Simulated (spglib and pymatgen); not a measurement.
Simulated powder pattern, Co Kα, λ = 1.79026 Å (kinematic, ideal powder, no thermal factors, no anomalous dispersion; the 14 strongest lines at most, above 1 %, up to 2θ = 90°):

```
2θ (°)  I/Imax (%)
------  ----------
13.48           17
22.69           36
32.86          100
34.82           91
35.34           67
36.82           36
40.02           32
41.23           15
45.39           21
51.96           60
59.28           16
60.63           42
69.47           20
71.86           19
```

Problem. Pick the candidate that matches the pattern.
(A) Cr(AgO2)2, Pnma (No. 62), a = 10.2483 Å, b = 7.0302 Å, c = 5.6940 Å, α = β = γ = 90.00°
(B) AgIO3, Pca2₁ (No. 29), a = 15.2544 Å, b = 7.2394 Å, c = 5.6693 Å, α = β = γ = 90.00°
(C) KIO3, R3, hexagonal axes (No. 146), a = b = 12.5452 Å, c = 15.4976 Å, α = β = 90.00°, γ = 120.00°
(D) AgNO3, Pbca (No. 61), a = 6.9021 Å, b = 7.2029 Å, c = 10.0138 Å, α = β = γ = 90.00°

Solution. B, AgIO3, Pca2₁ (No. 29), a = 15.2544 Å, b = 7.2394 Å, c = 5.6693 Å, α = β = γ = 90.00°

Other candidates: Cr(AgO2)2, DFT-relaxed, Materials Project mp-542882; KIO3, DFT-relaxed, Materials Project mp-1200675; AgNO3, DFT-relaxed, Materials Project mp-638686.

Structure: Materials Project mp-27384, relaxed with DFT. (spglib and pymatgen; tolerance 0.01 Å.)
